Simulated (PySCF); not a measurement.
Ligand exchange on a metal centre used in film growth or etching (Nb Cl-OH). Gas-phase values, no solvent. One relaxed conformer stands for each flexible species; it need not be the lowest.

The numbers are results of PySCF with B3LYP-D3(BJ)/def2-TZVP // BP86-D3(BJ)/def2-SVP, not measurements. B3LYP has the VWN-RPA correlation part, as in Gaussian. 

```csv
species,charge on the central atom (Mulliken) (e),HOMO (eV),mean distance from the central atom to its bonded neighbours (Å),HOMO–LUMO gap (eV)
0 of 5 Cl replaced by OH,1.27,…,…,4.30
2 of 5 Cl replaced by OH,1.69,-8.58,2.144,5.53
3 of 5 Cl replaced by OH,1.68,-8.25,2.085,5.53
4 of 5 Cl replaced by OH ([Nb(Cl)(OH)4]),1.82,-8.15,…,5.41
5 of 5 Cl replaced by OH ([Nb(OH)5]),…,…,1.929,6.35
```

Question: Fill in the missing entries.

Answer: 
- 0 of 5 Cl replaced by OH, HOMO (eV): -8.92
- 0 of 5 Cl replaced by OH, mean distance from the central atom to its bonded neighbours (Å): 2.310
- 4 of 5 Cl replaced by OH ([Nb(Cl)(OH)4]), mean distance from the central atom to its bonded neighbours (Å): 2.012
- 5 of 5 Cl replaced by OH ([Nb(OH)5]), charge on the central atom (Mulliken) (e): 1.91
- 5 of 5 Cl replaced by OH ([Nb(OH)5]), HOMO (eV): -8.34
